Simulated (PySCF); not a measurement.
Gas-phase reaction: 3 Te(CH3)2 ⇌ 3 H2Te + 2 C3H6 (cyclic)

Computed with PySCF (xtb for GFN2) and rigid-rotor harmonic-oscillator thermochemistry at 1 bar. † marks an energy on the PBE0/def2-TZVP geometry and frequencies; other levels use their own. CCSD(T) freezes the core. All species are closed-shell singlets. Te: scalar-relativistic def2 core potential, no spin-orbit coupling. CCSD(T) isn't extrapolated to the basis-set limit; its ΔH°(298 K) is 136.2 kJ in def2-SVP and 231.7 kJ in def2-TZVPP. The harmonic model lacks anharmonicity and excited electronic states, which grow with temperature; levels with a mode under 35 cm⁻¹ are left out. Soft modes under 120 cm⁻¹ make the harmonic entropy rough for Te(CH3)2.

ΔH° and ΔS° at 298 K: CCSD(T)/def2-SVP† 136 kJ, 216 J/K; CCSD(T)/def2-TZVPP† 232 kJ, 216 J/K; GFN2-xTB -3 kJ, 207 J/K; PBE/def2-TZVP† 215 kJ, 216 J/K; PBE0/def2-SVP† 162 kJ, 216 J/K; LDA/def2-TZVP† 211 kJ, 216 J/K.

Task: With the heat capacities included, give log10 K (1 bar) at 500, 1000, 1200, 2000, 2500 K from CCSD(T)/def2-SVP†, CCSD(T)/def2-TZVPP†, GFN2-xTB, PBE/def2-TZVP†, PBE0/def2-SVP†, LDA/def2-TZVP†.

Result: 
```csv
T (K),CCSD(T)/def2-SVP†,CCSD(T)/def2-TZVPP†,GFN2-xTB,PBE/def2-TZVP†,PBE0/def2-SVP†,LDA/def2-TZVP†
500,-3.1,-13.1,11.0,-11.3,-5.9,-11.0
1000,3.6,-1.4,10.4,-0.6,2.2,-0.4
1200,4.6,0.4,10.3,1.2,3.5,1.3
2000,6.5,4.1,9.8,4.5,5.9,4.6
2500,7.0,5.0,9.6,5.4,6.5,5.5
```
